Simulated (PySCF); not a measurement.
Gas-phase reaction: (CH3)2SiH2 + Si(CH3)4 → 2 (CH3)3SiH

Energies from PySCF (xtb for GFN2), thermal terms from the rigid-rotor harmonic-oscillator model, ideal gas at 1 bar. † marks an energy on the PBE0/def2-TZVP geometry and frequencies; other levels use their own. MP2 and CCSD(T) freeze the core. 6-31G* has spherical d functions here. All species are closed-shell singlets. B3LYP is the form with VWN-RPA correlation. MP2 isn't extrapolated to the basis-set limit. CCSD(T) isn't extrapolated to the basis-set limit.

```csv
level,"ΔH°(298 K), kJ"
B3LYP/def2-TZVP†,(withheld)
BLYP/def2-TZVP†,-1
CCSD(T)/def2-SVP†,3
GFN2-xTB,-1
HF/6-31G*,0
MP2/def2-SVP†,3
PBE/def2-SVP,1
PBE/def2-TZVP†,(withheld)
PBE0/def2-SVP†,1
r2SCAN/def2-TZVP†,(withheld)
LDA/def2-TZVP†,(withheld)
```

### Question
Some entries are withheld; supply them.

### Answer

- B3LYP/def2-TZVP†, ΔH°(298 K), kJ: 0
- PBE/def2-TZVP†, ΔH°(298 K), kJ: 0
- r2SCAN/def2-TZVP†, ΔH°(298 K), kJ: 1
- LDA/def2-TZVP†, ΔH°(298 K), kJ: 1
